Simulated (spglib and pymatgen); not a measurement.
Space group Pm-3m (No. 221); a = b = c = 4.1870 Å, α = β = γ = 90.00°

| atom | site | symmetry | x | y | z |
|---|---|---|---|---|---|
| In | 1a | m-3m | 0.0000 | 0.0000 | 0.0000 |
| Ag | 3c | 4/mm.m | 0.0000 | 0.5000 | 0.5000 |

### Question
Which lines does a powder of this crystal give with Fe Kα radiation (λ = 1.93735 Å)?

### Answer
Simulated powder pattern, Fe Kα, λ = 1.93735 Å (kinematic, ideal powder, no thermal factors, no anomalous dispersion; the 30 strongest lines at most, above 1 %, up to 2θ = 90°):

| 2θ (°) | d (Å) | I/Imax (%) | hkl |
|---|---|---|---|
| 47.25 | 2.417 | 100 | (111) |
| 55.12 | 2.094 | 48 | (200) |
| 81.74 | 1.480 | 31 | (220) |

Structure: Materials Project mp-30343, relaxed with DFT. (spglib and pymatgen; tolerance 0.01 Å.)
